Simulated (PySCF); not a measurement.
Gas-phase reaction: 3 SnCl4 + 3 SnF2 → 4 SnCl3 + 2 SnF3

Method: PySCF energies plus ideal-gas RRHO corrections (1 bar). † marks an energy on the PBE0/def2-TZVP geometry and frequencies; other levels use their own. CCSD(T) freezes the core. Open shells (unrestricted): SnCl3 (multiplicity 2), SnF3 (multiplicity 2); the rest are closed-shell singlets. B3LYP is the form with VWN-RPA correlation. Sn: scalar-relativistic def2 core potential, no spin-orbit coupling. SnCl3, SnF3: computed as isolated molecules; such fragments, hydroxides, amides, oligomers or adducts are transient or little studied in the gas. CCSD(T) isn't extrapolated to the basis-set limit. The harmonic model lacks anharmonicity and excited electronic states, which grow with temperature; levels with a mode under 35 cm⁻¹ are left out. Soft modes under 120 cm⁻¹ make the harmonic entropy rough for SnCl4, SnCl3.

ΔH° and ΔS° at 298 K: B3LYP/def2-TZVP† 531 kJ, 87 J/K; CCSD(T)/def2-SVP† 583 kJ, 87 J/K; HF/def2-TZVP† 426 kJ, 87 J/K; PBE/def2-SVP 475 kJ, 98 J/K; PBE/def2-TZVP† 501 kJ, 87 J/K.

Question: With the heat capacities included, give log10 K (1 bar) at 1000, 1200, 1600, 1800, 2500 K from B3LYP/def2-TZVP†, CCSD(T)/def2-SVP†, HF/def2-TZVP†, PBE/def2-SVP, PBE/def2-TZVP†.

Answer: 
```tsv
T (K)	B3LYP/def2-TZVP†	CCSD(T)/def2-SVP†	HF/def2-TZVP†	PBE/def2-SVP	PBE/def2-TZVP†
1000	-23.1	-25.8	-17.6	-19.6	-21.6
1200	-18.5	-20.8	-13.9	-15.5	-17.2
1600	-12.7	-14.4	-9.3	-10.3	-11.7
1800	-10.8	-12.3	-7.7	-8.6	-9.9
2500	-6.5	-7.6	-4.3	-4.7	-5.8
```
